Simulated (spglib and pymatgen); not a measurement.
# Na$_{3}$Tl: a form to analyse

```
Na3Tl
1.0
    4.90923     0.00000     0.00000
    0.00000     4.90923     0.00000
    0.00000     0.00000     4.90923
Na Tl
3 1
Cartesian
  0.00000   2.45461   2.45461
  2.45461   0.00000   2.45461
  2.45461   2.45461   0.00000
  0.00000   0.00000   0.00000
```

Compute the reciprocal basis b1, b2, b3 (a_i·b_j = 2π δ_ij).

rows in 1/Å:
```
1.2799  0.0000  0.0000
0.0000  1.2799  0.0000
0.0000  0.0000  1.2799
```

Zone volume 2.097 Å⁻³.

Reduce the Γ-centred 10×10×10 Monkhorst–Pack mesh by symmetry and time reversal: how many points are left?

56 of 1000.

Which high-symmetry points and path would a band plot use?

Several could match; the one computed here: the path of Hinuma et al. (seekpath, lattice type cP2): Γ–X, X–M, M–Γ, Γ–R, R–X, R–M.

```json
[
 {"point": "Γ", "k1": "0.0000", "k2": "0.0000", "k3": "0.0000"},
 {"point": "X", "k1": "0.0000", "k2": "0.5000", "k3": "0.0000"},
 {"point": "M", "k1": "0.5000", "k2": "0.5000", "k3": "0.0000"},
 {"point": "R", "k1": "0.5000", "k2": "0.5000", "k3": "0.5000"}
]
```

Structure: Materials Project mp-982773, relaxed with DFT. By spglib and pymatgen, symprec 0.01 Å.
